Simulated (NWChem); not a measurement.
C$_{2}$H$_{2}$BF; SMILES C#CBF

Computed with NWChem. Pople sets run with spherical d functions. Geometry: optimised at PBE0/def2-SVP. Level B3LYP/6-31G*: energy and gradient on several grids; changes count from the extra-fine grid, which is no exact limit either.

```tsv
grid	size of the energy change (μHa)	largest change of a gradient component (μHa/bohr)	time, medium = 1 (rough)
xcoarse	5000	2000	about 1
coarse	40	70	about 1
medium	< 10	< 30	about 1
fine	< 10	< 30	about 1
xfine	< 10	< 30	2
```
